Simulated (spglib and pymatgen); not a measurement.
Space group Pna2₁ (No. 33); a = 5.429 Å, b = 5.312 Å, c = 7.647 Å, α = β = γ = 90.00°

```
atom  site  symmetry       x       y       z
----  ----  --------  ------  ------  ------
Ti      4a         1  0.0011  0.4989  0.5038
Cd      4a         1  0.0394  0.0089  0.2527
O       4a         1  0.2877  0.2957  0.4480
O       4a         1  0.3042  0.3014  0.0440
O       4a         1  0.0287  0.4086  0.7465
```

Task: Describe the stacking of atomic layers parallel to (010) and the surface mesh of an ideal cut.

Result: Surface mesh 5.429 Å × 7.647 Å, angle 90.0°, area 41.52 Å². The stacking repeats (up to a lateral shift) every 5.312 Å. Layers (atoms within 0.1 Å grouped), per mesh:

| layer | height (Å) | atoms | formal charge | gap to next (Å) |
|---|---|---|---|---|
| 1 | 0.00 | O | -2 | 0.49 |
| 2 | 0.49 | Cd2 Ti2 | +12 | 0.49 |
| 3 | 0.97 | O | -2 | 0.58 |
| 4 | 1.56 | O2 | -4 | 0.52 |
| 5 | 2.07 | O2 | -4 | 0.58 |
| 6 | 2.66 | O | -2 | 0.49 |
| 7 | 3.14 | Cd2 Ti2 | +12 | 0.49 |
| 8 | 3.63 | O | -2 | 0.58 |
| 9 | 4.21 | O2 | -4 | 0.52 |
| 10 | 4.73 | O2 | -4 | 0.58 |

With formal charges Ti +4, Cd +2, O -2: the layers are charged, but a repeat unit that starts at layer 10 has no dipole, Tasker type II (non-polar for that cut).

Structure: Materials Project mp-5052, relaxed with DFT. By spglib and pymatgen, symprec 0.01 Å.
